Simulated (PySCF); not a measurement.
Gas-phase reaction: 6 CH₃I + 2 C₃H₆ (propylene) ⇌ 3 I₂ + 3 C₄H₁₀ (isobutane)

Energies from PySCF, thermal terms from the rigid-rotor harmonic-oscillator model, ideal gas at 1 bar. † marks an energy on the PBE0/def2-TZVP geometry and frequencies. MP2 and CCSD(T) freeze the core. All species are closed-shell singlets. I: scalar-relativistic def2 core potential, no spin-orbit coupling. MP2 isn't extrapolated to the basis-set limit. CCSD(T) isn't extrapolated to the basis-set limit.

```
level              ΔH°(298 K), kJ
-----------------  --------------
CCSD(T)/def2-SVP†            -378
HF/def2-TZVP†                -279
M06-2X/def2-TZVP†             [?]
MP2/def2-TZVPP†               [?]
PBE0/def2-SVP†               -391
LDA/def2-TZVP†                [?]
```

Question: Fill in the missing entries.

Answer: 
- M06-2X/def2-TZVP†, ΔH°(298 K), kJ: -341
- MP2/def2-TZVPP†, ΔH°(298 K), kJ: -304
- LDA/def2-TZVP†, ΔH°(298 K), kJ: -427
